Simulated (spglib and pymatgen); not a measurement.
# Y(Mo$_{3}$S$_{4}$)$_{2}$: one structure

A powder of Y(Mo$_{3}$S$_{4}$)$_{2}$ is trigonal.

Simulated powder pattern, Fe Kα, λ = 1.93735 Å (kinematic, ideal powder, no thermal factors, no anomalous dispersion; the 18 strongest lines at most, above 1 %, up to 2θ = 90°):

```
2θ (°)  I/Imax (%)
------  ----------
17.18          100
24.29           25
24.48           21
29.75          9.7
30.06          9.0
39.14           31
42.98           42
52.86           27
53.43           42
56.23           29
56.51           18
59.43           53
61.79          9.7
65.42          8.3
67.91          5.9
68.16           13
78.68           15
83.51           11
```

Task: Assign Miller indices and find the cell.

Result: Centring R, a = 9.138 Å, b = 9.138 Å, c = 11.319 Å, α = 90.00°, β = 90.00°, γ = 120.00°. Lines: 17.18° (1 0 -1 1), 24.29° (0 1 -1 2), 24.48° (1 1 -2 0), 29.75° (0003), 30.06° (0 2 -2 1), 39.14° (3 -1 -2 1)+(2 1 -3 1), 42.98° (3 -2 -1 2)+(1 2 -3 2), 52.86° (0 1 -1 5), 53.43° (4 -3 -1 1)+(1 3 -4 1), 56.23° (2 1 -3 4)+(3 -1 -2 4), 56.51° (3 1 -4 2)+(4 -1 -3 2), 59.43° (4 -2 -2 3)+(2 2 -4 3), 61.79° (0006), 65.42° (5 -2 -3 1)+(3 2 -5 1), 67.91° (1 3 -4 4)+(4 -3 -1 4), 68.16° (5 -3 -2 2)+(2 3 -5 2), 78.68° (3 2 -5 4)+(5 -2 -3 4), 83.51° (4 -2 -2 6)+(2 2 -4 6). The structure behind the pattern has space group R-3, hexagonal axes (No. 148); the lines alone need not fix it.

Structure: Materials Project mp-1104078, relaxed with DFT. Analysis: spglib and pymatgen, 0.01 Å.
